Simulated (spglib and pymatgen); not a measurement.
# Ce(MnGe)$_{2}$ in I4/mmm

Space group I4/mmm (No. 139); a = 4.1953 Å, b = 4.1953 Å, c = 10.8951 Å, α = 90.00°, β = 90.00°, γ = 90.00°

| atom | site | symmetry | x | y | z |
|---|---|---|---|---|---|
| Ce | 2a | 4/mmm | 0.0000 | 0.0000 | 0.0000 |
| Mn | 4d | -4m2 | 0.0000 | 0.5000 | 0.2500 |
| Ge | 4e | 4mm | 0.0000 | 0.0000 | 0.3833 |

The cell is strained by +3 % along [010]; perpendicular directions and fractional coordinates are kept.

Question: What space group results, and how do the sites split?

Answer: Orthorhombic, point group mmm (order 8, from 16), Pearson symbol oI10. (No energy is implied.) Sites in one of the equivalent settings:

Space group Immm (No. 71); a = 4.1953 Å, b = 4.3212 Å, c = 10.8952 Å, α = β = γ = 90.00°

```json
[
 {"atom": "Ce", "site": "2a", "symmetry": "mmm", "x": "0.0000", "y": "0.0000", "z": "0.0000"},
 {"atom": "Mn", "site": "4j", "symmetry": "mm2", "x": "0.0000", "y": "0.5000", "z": "0.2500"},
 {"atom": "Ge", "site": "4i", "symmetry": "mm2", "x": "0.0000", "y": "0.0000", "z": "0.3833"}
]
```

The structure is the DFT-relaxed one (GGA, GGA+U or r2SCAN) of Materials Project entry mp-21089. By spglib and pymatgen, symprec 0.01 Å.
